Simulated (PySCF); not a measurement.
Gas-phase reaction: 2 H₂SiO + 2 H₂ = 2 SiH₄ + O₂

Computed with PySCF and rigid-rotor harmonic-oscillator thermochemistry at 1 bar. † marks an energy on the PBE0/def2-TZVP geometry and frequencies. CCSD(T) freezes the core. Open shells (unrestricted): O₂ (multiplicity 3); the rest are closed-shell singlets. B3LYP is the form with VWN-RPA correlation. H₂SiO: computed as isolated molecules; such fragments, hydroxides, amides, oligomers or adducts are transient or little studied in the gas. CCSD(T) isn't extrapolated to the basis-set limit; its ΔH°(298 K) is 147.7 kJ in def2-SVP and 236.6 kJ in def2-TZVPP. The harmonic model lacks anharmonicity and excited electronic states, which grow with temperature; levels with a mode under 35 cm⁻¹ are left out. Warning, large T1 diagnostic: H₂SiO (CCSD(T)/def2-SVP†, CCSD(T)/def2-TZVPP†).

ΔH° and ΔS° at 298 K: B3LYP/def2-TZVP† 223 kJ, -117 J/K; CCSD(T)/def2-SVP† 148 kJ, -117 J/K; CCSD(T)/def2-TZVPP† 237 kJ, -117 J/K.

Task: With the heat capacities included, give log10 K (1 bar) at 600, 1000, 1400, 1600, 1800 K from B3LYP/def2-TZVP†, CCSD(T)/def2-SVP†, CCSD(T)/def2-TZVPP†.

Result: 
| T (K) | B3LYP/def2-TZVP† | CCSD(T)/def2-SVP† | CCSD(T)/def2-TZVPP† |
|---|---|---|---|
| 600 | -25.8 | -19.2 | -26.9 |
| 1000 | -18.2 | -14.3 | -18.9 |
| 1400 | -15.0 | -12.2 | -15.5 |
| 1600 | -14.0 | -11.5 | -14.4 |
| 1800 | -13.2 | -11.0 | -13.6 |
